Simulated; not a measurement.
# SiPb (model cell, started as CsCl type): from the cell to its phonons

Wanted: phonon frequencies of SiPb (model cell, started as CsCl type) and what follows from them.

Method: DFT LDA, scalar-relativistic, plane waves, PAW.

The structure was built from a prototype and need not be the compound's stable phase.

## (1) The starting structure

It takes space group Pm-3m (No. 221, cubic). Conventional cell: a = 3.272 Å, b = 3.272 Å, c = 3.272 Å, α = 90.00°, β = 90.00°, γ = 90.00°. Pb has 8 Si at 2.83 Å nearest. Nearest to Si lie 8 Pb at 2.83 Å. Farther neighbours are not listed.

Structure file:

```cif
data_structure
_symmetry_space_group_name_H-M 'P 1'
_symmetry_Int_Tables_number 1
_cell_length_a 3.2724
_cell_length_b 3.2724
_cell_length_c 3.2724
_cell_angle_alpha 90.000
_cell_angle_beta 90.000
_cell_angle_gamma 90.000
_cell_volume 35.04
loop_
_atom_site_label
_atom_site_type_symbol
_atom_site_fract_x
_atom_site_fract_y
_atom_site_fract_z
_atom_site_occupancy
Pb1 Pb 0.00000 0.00000 0.00000 1
Si2 Si 0.50000 0.50000 0.50000 1
```

## (2) Coarse relaxation

A rough relaxation comes first, because large forces or stress need no tight tolerances yet.

File input.yaml:

```yaml
crystal:
  lattice:
    - [3.27242, 0.0, 0.0]
    - [0.0, 3.27242, 0.0]
    - [0.0, 0.0, 3.27242]
  atoms:
    - { symbol: Pb, position: [0.0, 0.0, 0.0] }
    - { symbol: Si, position: [0.5, 0.5, 0.5] }
kpoints:
  mp_grid: { grid: [6, 6, 6] }
hamiltonian:
  xc: lda
scf:
  occupations: { method: gaussian, width: 0.1 }
output:
  forces: true
  stress: true
  eigenvalues: true
relax:
  adjacent_minimum: "off"
  f_tol: 0.05
  max_steps: 80
  cell: { stress_tol: 0.5 }
```

On the command line:

```bash
> dft run input.yaml --threads 4 --pin off --max-ram 7168MiB --backend cpu --events-out ev --progress --plain --runs-dir out
```

Numbers of over 12 decimals in the logs are rounded to 6 here.

The program printed:

```text
The last accepted step is kept in <dir> (removed where the run ends without a failure and the disk answers)
Engine: dft, aarch64-unknown-linux-gnu
Pseudopotentials: kind: paw
Pseudopotential: Pb, paw, valence charge 14, recommended cutoff 420 eV (normal), Pb.paw
Pseudopotential: Si, paw, valence charge 4, recommended cutoff 420 eV (normal), Si.paw
Functional definition: SPW92
  exchange = slater_x
[...]
--- Relaxed structure (4 steps of the walk, 4 accepted, 1 SCFs on fresh bases) ---
  F+E_penalty+E_count = -12209.99259937 eV   max|allowed force component| = 1.233e-31 eV/Å   (the final SCF, on the basis selected at the relaxed cell)
  cell:  # Å, volume = 44.5453 Å³
    - [3.544872, 0, 0]
    - [0, 3.544872, 0]
    - [0, 0, 3.544872]
  atoms:
    - { symbol: Pb, position: [0, 0, 0] }
    - { symbol: Si, position: [0.5, 0.5, 0.5] }
[key lines of the parts left out:]
SCF converged after 4 iterations
Free energy (F): -12209.992599 eV
Fermi energy:    10.326643 eV
P = ⅓ Tr σ = 0.4626 GPa (4.626 kbar)
```

It took 1.8 s on 4 threads of Arm Neoverse V1, shared host; peak memory 0.3 GiB; 5.4 s of CPU time.

The steps of the relaxation:

```
step  energy less that of the first step (eV)  largest force component (eV/Å)  pressure (GPa)  volume (Å³)
   1                                   0.0000                          0.0000           28.92        35.04
   2                                  -0.5948                          0.0000            8.85        40.42
   3                                  -0.6936                          0.0000            2.39        43.35
   4                                  -0.7034                          0.0000            0.36        44.55
  5*                                  -0.7077                          0.0000            0.46        44.55
```

Relaxation steps marked * repeat the geometry before them on a plane-wave basis chosen anew for their cell, so energy and pressure can jump there.

The run keeps the 48 symmetry operations that it works with, so distortions that break them were not tested.

```
conventional cell, symmetrised  before  after   change
                         a (Å)   3.272  3.545   +8.3 %
                         b (Å)   3.272  3.545   +8.3 %
                         c (Å)   3.272  3.545   +8.3 %
              volume (Å³/atom)   17.52  22.27  +27.1 %
```

Final coordinates:

```cif
data_structure
_symmetry_space_group_name_H-M 'P 1'
_symmetry_Int_Tables_number 1
_cell_length_a 3.5449
_cell_length_b 3.5449
_cell_length_c 3.5449
_cell_angle_alpha 90.000
_cell_angle_beta 90.000
_cell_angle_gamma 90.000
_cell_volume 44.55
loop_
_atom_site_label
_atom_site_type_symbol
_atom_site_fract_x
_atom_site_fract_y
_atom_site_fract_z
_atom_site_occupancy
Pb1 Pb 0.00000 0.00000 0.00000 1
Si2 Si 0.50000 0.50000 0.50000 1
```

This step gave:

```
pressure          : 0.4626 GPa
volume per atom   : 22.27 Å³
gap on the k-mesh : 0 eV
```

In this step the volume went from 17.52 to 22.27 Å³/atom.

## (3) Bringing the structure to rest

Harmonic phonons are second derivatives at a point where the forces vanish, and they are wanted at zero stress, so atoms and cell are relaxed first.

input.yaml, the sections that differ from step 2:

```yaml
crystal:
  lattice:
    - [3.5448718489, 0.0, 0.0]
    - [0.0, 3.5448718489, 0.0]
    - [0.0, 0.0, 3.5448718489]
  atoms:
    - { symbol: Pb, position: [0.0, 0.0, 0.0] }
    - { symbol: Si, position: [0.5, 0.5, 0.5] }
kpoints:
  mp_grid: { grid: [10, 10, 10] }
relax:
  adjacent_minimum: "off"
  f_tol: 0.005
  max_steps: 80
  cell: { stress_tol: 0.05 }
# hamiltonian, scf, output: as in step 2
```

The program printed:

```text
[...]
Crystal: 2 atoms, lattice volume = 44.545 Å³
Basis set: ecut = 420 eV, 895 PW (Γ)
Bands: 13, of which v1, the nominal top of the filled ones, is band 9 counted from 1 (8 counted from 0)
Symmetry: 48 space group operations
[...]
k-points: 56 of 1000
[...]
k-point 55: bands = [... 5 lower, 4.3161, 5.2026, 8.8910, 8.8910, 8.8910, 9.1661, 9.1661, 9.1661, ... 4 higher]
--- Relaxed structure (3 steps of the walk, 3 accepted, 1 SCFs on fresh bases) ---
[...]
cell:  # Å, volume = 44.6830 Å³
    - [3.548523, 0, 0]
    - [0, 3.548523, 0.0]
    - [0, 0.0, 3.548523]
  atoms:
    - { symbol: Pb, position: [0, 0, 0] }
    - { symbol: Si, position: [0.500000, 0.500000, 0.500000] }
[key lines of the parts left out:]
SCF converged after 5 iterations
Free energy (F): -12209.931878 eV
Fermi energy:    10.571238 eV
P = ⅓ Tr σ = 0.0000 GPa (0.000 kbar)
```

Run time: 2.9 s. Hardware: 4 threads; peak memory 0.35 GiB.

The steps of the relaxation:

```
step  energy less that of the first step (eV)  largest force component (eV/Å)  pressure (GPa)  volume (Å³)
   1                                   0.0000                          0.0000            0.20        44.55
   2                                   0.0000                          0.0000           -0.08        44.74
   3                                  -0.0001                          0.0000            0.00        44.68
  4*                                  -0.0001                          0.0000            0.00        44.68
```

Relaxation steps marked * repeat the geometry before them on a plane-wave basis chosen anew for their cell, so energy and pressure can jump there.

Forces are held to the 48 operations that the run works with; a distortion that breaks them can't arise in this run.

```
conventional cell, symmetrised  before  after  change
                         a (Å)   3.545  3.549  +0.1 %
                         b (Å)   3.545  3.549  +0.1 %
                         c (Å)   3.545  3.549  +0.1 %
              volume (Å³/atom)   22.27  22.34  +0.3 %
```

The relaxed structure:

```cif
data_structure
_symmetry_space_group_name_H-M 'P 1'
_symmetry_Int_Tables_number 1
_cell_length_a 3.5485
_cell_length_b 3.5485
_cell_length_c 3.5485
_cell_angle_alpha 90.000
_cell_angle_beta 90.000
_cell_angle_gamma 90.000
_cell_volume 44.68
loop_
_atom_site_label
_atom_site_type_symbol
_atom_site_fract_x
_atom_site_fract_y
_atom_site_fract_z
_atom_site_occupancy
Pb1 Pb 0.00000 0.00000 0.00000 1
Si2 Si 0.50000 0.50000 0.50000 1
```

This step gave:

| Item | Value |
| --- | --- |
| pressure | 2.96e-5 GPa |
| volume per atom | 22.34 Å³ |

In this step the volume went from 22.27 to 22.34 Å³/atom.

## (4) Tight relaxation

Phonons need a cell at rest on their own settings, so the relaxation is repeated with tight tolerances on forces and stress, using the mesh and the filling of the phonon run that follows.

File input.yaml:

```yaml
crystal:
  lattice:
    - [3.5485226957, 0.0, 0.0]
    - [0.0, 3.5485226957, 0.0]
    - [0.0, 0.0, 3.5485226957]
  atoms:
    - { symbol: Pb, position: [0.0, 0.0, 0.0] }
    - { symbol: Si, position: [0.5, 0.5, 0.5] }
kpoints:
  mp_grid: { grid: [12, 12, 12] }
hamiltonian:
  xc: lda
scf:
  occupations: { method: methfessel_paxton, width: 0.15 }
output:
  forces: true
  stress: true
  eigenvalues: true
relax:
  adjacent_minimum: "off"
  f_tol: 0.001
  max_steps: 60
  cell: { stress_tol: 0.01 }
```

The program printed:

```text
[...]
Crystal: 2 atoms, lattice volume = 44.683 Å³
Basis set: ecut = 420 eV, 895 PW (Γ)
Bands: 13, of which v1, the nominal top of the filled ones, is band 9 counted from 1 (8 counted from 0)
Symmetry: 48 space group operations
[...]
k-points: 84 of 1728
[...]
k-point 83: bands = [... 5 lower, 4.3415, 5.2458, 8.9111, 8.9111, 8.9111, 9.1991, 9.1991, 9.1991, ... 4 higher]
--- Relaxed structure (3 steps of the walk, 3 accepted, 1 SCFs on fresh bases) ---
[...]
cell:  # Å, volume = 44.5902 Å³
    - [3.546063, 0, 0]
    - [0, 3.546063, 0.0]
    - [0, 0.0, 3.546063]
  atoms:
    - { symbol: Pb, position: [0, 0, 0] }
    - { symbol: Si, position: [0.5, 0.5, 0.5] }
[key lines of the parts left out:]
SCF converged after 6 iterations
Free energy (F): -12209.942464 eV
Fermi energy:    10.644104 eV
P = ⅓ Tr σ = -0.0006 GPa (-0.006 kbar)
```

The job ended after 4 s (4 threads; peak memory 0.38 GiB; 14 s of CPU time).

Little changed from the start: no atom moved by 0.005 Å and no cell edge by 0.1 %.

This step gave:

```
pressure        : -5.67e-4 GPa
volume per atom : 22.30 Å³
```

The forces vanish by symmetry and the pressure is -0.001 GPa, within the tolerances set. The cell now holds 22.30 Å³/atom.

## (5) Zone-centre response

The zone centre comes first: it holds the modes that light can see, as far as symmetry allows. No field response is asked, since the mesh shows no gap.

input.yaml, the sections that differ from step 4:

```yaml
crystal:
  lattice:
    - [3.5460626795, 0.0, 0.0]
    - [0.0, 3.5460626795, 0.0]
    - [0.0, 0.0, 3.5460626795]
  atoms:
    - { symbol: Pb, position: [0.0, 0.0, 0.0] }
    - { symbol: Si, position: [0.5, 0.5, 0.5] }
output:
  eigenvalues: true
phonons:
  method: dfpt
# kpoints, hamiltonian, scf: as in step 4
# relax: removed
```

The program printed:

```text
[...]
Crystal: 2 atoms, lattice volume = 44.590 Å³
Basis set: ecut = 420 eV, 895 PW (Γ), exchange–correlation on 48×48×48 points (8 copies of the dense FFT grid, shifted against one another)
Bands: 13, of which v1, the nominal top of the filled ones, is band 9 counted from 1 (8 counted from 0)
Symmetry: 48 space group operations
k-points: 196 of 1728 (irreducible under 8 space group operations, time reversal used)
[...]
SCF iter   1: F=—  HF=-12209.945028 eV  |F-HF|=—  |Δ(HF+E_count)|=         —  Δρ=4.82e-3  dr2=6.85e-3  ethr=1.77e-3  ⟨swp⟩=7.5  Hψ=36303  notcnv=0  defer=53
[...]
SCF iter   9: F=-12209.942464 eV  HF=-12209.942464 eV  |F-HF|=1.82e-12  |Δ(HF+E_count)|=  1.27e-11  S|Δr|=    0.00e0  Δρ=1.05e-8  dr2=7.24e-14  ethr=1.00e-12  ⟨swp⟩=10.3  Hψ=17626  notcnv=0
SCF 1 converged in 9 iterations: F = -12209.942464 eV  dr2 = 7.24e-14
[...]
DFPT response loops at Γ: preconditioner auto → Kerker (q_TF=auto, 2.345 Å⁻¹) (partly filled bands, converged f_vac=0.000); β = 1.00, the filter's whole step (`scf.mixing.beta` (0.50) is not read by the response loops under this deck's `scf.mixing.preconditioner`; to damp them name `kerker` or `kerker_dos`, under which they read `scf.mixing.beta`, and type it under 1.00, their step now; both keys bind the ground state too); Broyden in place of MSR1
SCF converged after 9 iterations
[...]
Free energy (F): -12209.942464 eV
[...]
Internal energy: -12209.944051 eV  (E = F + TS)
E sigma→0 (E₀):  -12209.942860 eV
Entropy (-TS):   0.001587 eV (0.793 meV/atom)
Fermi energy:    10.644104 eV
[...]
--- Band table (eV; the first three rows and the last of 196) ---
  k-point 0: bands = [... 5 lower, -1.9803, 7.7691, 10.0589, 10.0589, 10.0589, 14.7231, 14.7231, 19.4898, ... 4 higher]
  k-point 1: bands = [... 5 lower, -1.8946, 7.2796, 10.1525, 10.1525, 10.1730, 14.7685, 15.2667, 19.0164, ... 4 higher]
  k-point 2: bands = [... 5 lower, -1.6369, 6.1738, 10.4302, 10.4302, 10.4371, 14.9016, 16.4622, 17.9937, ... 4 higher]
  k-point 195: bands = [... 5 lower, 4.3415, 5.2458, 8.9111, 8.9111, 8.9111, 9.1991, 9.1991, 9.1991, ... 4 higher]
--- Phonons (Γ-DFPT): 2 representative perturbations + reference, on 196 of 1728 k-points (Σ response iterations 6) ---
  k mesh reduced under 8 symmetry operations, with k and −k counted as one. Each operation leaves every solved perturbation unchanged. A smaller set is not used because it would not reduce the number of displacements times k-points to solve
  ASR residual: 3.781e-6 → 0.000e0 eV/Å²; symmetrization residual: 5.759e-6 eV/Å²
  ASR residual per site (eV/Å²): 3.78e-6 3.63e-6
  Γ frequencies (cm⁻¹): 0.00 0.00 0.00 127.04 127.04 127.04
  non-analytic LO–TO correction: not included (Born effective charges unavailable; polar crystals: no LO–TO splitting at Γ)
```

It took 8.6 s on 4 threads; peak memory 0.67 GiB; 32 s of CPU time.

Numbers from this step:

* sum-rule residual before enforcement: 3.78e-6 eV/Å²
* point group: m-3m
* highest optical mode at the zone centre (no LO-TO term): 127.0 cm⁻¹
* lowest optical zone-centre mode: 127.0 cm⁻¹

Patterns of degenerate modes are one choice out of their space. Modes at Γ, with each element's share of the kinetic energy:

```
mode  frequency (cm⁻¹)  symmetry  Pb %  Si %
   1               0.0  acoustic    88    12
   2               0.0  acoustic    88    12
   3               0.0  acoustic    88    12
   4             127.0       T1u    12    88
   5             127.0       T1u    12    88
   6             127.0       T1u    12    88
```

Displacements in mode 5 (127.0 cm⁻¹), the largest set to 1:
```
Pb1  0.00  0.00 -0.14
Si2  0.00  0.00  1.00
```

Before it was imposed, the acoustic sum rule was missed by 3.8e-6 eV/Å². Small misses are needed for a sound result but don't prove that mesh and cutoff are converged. The lowest optical mode is real, 127 cm⁻¹.

(Part 1 of 2 ends here.)

[Logs are printed without paths, hosts, clocks, repeated set-up lines and the standing remarks that a program may print on its own settings, such as how far it seeks lower states.]

[Hosts, paths, dates, database ids (printed as entryN), source tags and the programs' standing remarks are cut or masked in the printed files.]
